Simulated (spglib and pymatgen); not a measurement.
Space group Immm (No. 71); a = 4.1831 Å, b = 9.9100 Å, c = 12.1842 Å, α = β = γ = 90.00°

```tsv
atom	site	symmetry	x	y	z
Tm	2c	mmm	0.0000	0.0000	0.5000
Tm	4i	mm2	0.0000	0.0000	0.1715
Ga	8l	m..	0.0000	0.2862	0.3743
Ga	8l	m..	0.0000	0.3725	0.1643
Rh	2b	mmm	0.5000	0.0000	0.0000
Rh	4g	m2m	0.0000	0.2132	0.0000
```

Q: What layers does a cut along (100) meet, and what is the surface unit cell?

A: Surface mesh 9.910 Å × 12.184 Å, angle 90.0°, area 120.75 Å². The stacking repeats (up to a lateral shift) every 2.092 Å. Layers (atoms within 0.1 Å grouped), per mesh:

```json
[
 {"layer": "1", "height (Å)": "0.00", "atoms": "Ga8 Rh3 Tm3", "gap to next (Å)": "2.09"}
]
```

The structure is the DFT-relaxed one (GGA, GGA+U or r2SCAN) of Materials Project entry mp-1104655. (spglib and pymatgen; tolerance 0.01 Å.)
